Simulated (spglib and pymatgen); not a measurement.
Space group Pmm2 (No. 25); a = 3.9290 Å, b = 12.8817 Å, c = 3.9482 Å, α = β = γ = 90.00°

```
atom  site  symmetry       x       y       z
----  ----  --------  ------  ------  ------
Ba      2h       m..  0.5000  0.2051  0.5038
Nd      1d       mm2  0.5000  0.5000  0.5001
Tl      1a       mm2  0.0000  0.0000  0.0684
Cu      2g       m..  0.0000  0.3641  0.0001
O       2h       m..  0.5000  0.3808  0.0014
O       2g       m..  0.0000  0.3802  0.5000
O       2g       m..  0.0000  0.1665  0.9922
O       1c       mm2  0.5000  0.0000  0.3884
```

Task: Do the factor-group analysis of the Γ-point phonons.

Result: Point group mm2, 13 atoms in the primitive cell, 39 modes. Γ = 13A1 + 5A2 + 8B1 + 13B2. Acoustic: A1 + B1 + B2. IR active: 12A1 + 7B1 + 12B2. Raman active: 12A1 + 5A2 + 7B1 + 12B2. Silent: none. (Labels as in phonopy's character tables, standard setting.)

Coordinates from mp-1228402 of the Materials Project (computed, not measured). Analysis: spglib and pymatgen, 0.01 Å.
